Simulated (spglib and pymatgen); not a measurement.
Film: TmBi2BrO4, P4/mmm (No. 123), a = b = 3.8903 Å, c = 9.2596 Å, α = β = γ = 90.00°.

Substrate: Pt, Fm-3m (No. 225), a = b = c = 3.9432 Å, α = β = γ = 90.00°; face (110).

Problem. Find a small coincidence cell for low-index faces of TmBi2BrO4 on Pt (110), and its misfit.

Solution. This is not unique; one that fits is lattice matching after Zur and McGill, cells up to 250 Å², about 3 % in length and 1 % in angle, strain as put on the film; geometry alone, chemistry at the interface ignored.

| film face | film meshes | substrate meshes | area (Å²) | side 1 (Å) | side 2 (Å) | angle (°) | strain 1 (%) | strain 2 (%) |
|---|---|---|---|---|---|---|---|---|
| (001) | 5 | 7 | 77.0 | 3.94 | 19.52 | 90.0 | +1.4 | +0.3 |
| (100) | 3 | 10 | 109.9 | 3.94 | 27.88 | 90.0 | +1.4 | +0.4 |
| (110) | 3 | 14 | 153.9 | 5.58 | 27.60 | 90.0 | +1.4 | -0.6 |
| (101) | 2 | 7 | 77.0 | 3.94 | 19.52 | 90.0 | +1.4 | -2.8 |

Pt: Structure: Materials Project mp-126, relaxed with DFT.

Coordinates from mp-546350 of the Materials Project (computed, not measured). By spglib and pymatgen, symprec 0.01 Å.
